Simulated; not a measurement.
A run for the program: R-PBE0/def2-TZVPP on C5H12 (SMILES CCC(C)C), a point of a torsion scan.

Input for the program:
```yaml
crystal:
  periodic: [false, false, false]
  atoms:
    - {symbol: C, position_ang: [1.67572791, 0.82209449, 0.07431431]}
    - {symbol: C, position_ang: [0.86433990, 0.01728890, 1.08446584]}
    - {symbol: C, position_ang: [-0.56710565, -0.37647588, 0.65312363]}
    - {symbol: C, position_ang: [-0.87163384, -1.79947923, 1.12211878]}
    - {symbol: C, position_ang: [-0.79808485, -0.30653548, -0.85674958]}
    - {symbol: H, position_ang: [2.65124004, 1.05360619, 0.49794426]}
    - {symbol: H, position_ang: [1.83070160, 0.26302328, -0.84333860]}
    - {symbol: H, position_ang: [1.18375531, 1.76181812, -0.16732110]}
    - {symbol: H, position_ang: [0.80882310, 0.57721281, 2.01991553]}
    - {symbol: H, position_ang: [1.42399381, -0.89831481, 1.29407809]}
    - {symbol: H, position_ang: [-1.27693342, 0.30902123, 1.12821608]}
    - {symbol: H, position_ang: [-0.21873556, -2.50901942, 0.61841946]}
    - {symbol: H, position_ang: [-1.90306751, -2.06505167, 0.89966480]}
    - {symbol: H, position_ang: [-0.72019901, -1.89327838, 2.19582647]}
    - {symbol: H, position_ang: [-0.12365100, -0.97913221, -1.38160918]}
    - {symbol: H, position_ang: [-0.65518816, 0.70079426, -1.23683642]}
    - {symbol: H, position_ang: [-1.81876137, -0.60945435, -1.08239347]}
basis:
  gaussian:
    orbitals: def2-TZVPP
hamiltonian:
  xc: {name: PBE0}
scf: {lower_state_search: off}
```

Program output:

```
WARN dft: RAYON_NUM_THREADS=2 ignored (pool sized by the plan → 2); use --threads N
Functional definition: PBE0
these checks for a lower state are left out or cut short: stability, starts, cluster_reference, orbital_swaps, neighbouring_geometries, increment
integrals: 0.28 GiB planned
1608 factors; their error is unknown
mean field: 2.67 GiB planned
mean field evaluation 1: about -5363.0769 eV, gradient 7.5e1 eV
mean field evaluation 2: about -5356.0916 eV, gradient 9.0e1 eV
mean field evaluation 4: about -5376.4713 eV, gradient 4.0e0 eV
mean field evaluation 8: about -5376.5057 eV, gradient 4.0e-2 eV
mean field evaluation 16: about -5376.4756 eV, gradient 9.7e-5 eV
mean field -5376.47558213 eV, -197.5818333371 hartree, gradient 7.9e-7 eV, S^2 0.000000; 0 other end points of the search recorded, 0 dependent functions left out
reference -5376.47561871 eV, -197.5818346817 hartree; 21, 21 occupied and 302, 302 virtual orbitals, 1608 factors
Total energy: -5376.47561871 eV, -197.5818346817 hartree
Checks for a lower state left out: stability, starts, cluster_reference, orbital_swaps, neighbouring_geometries, increment
```

The calculation finished and met its thresholds.

Cost: very roughly 11 core-seconds.
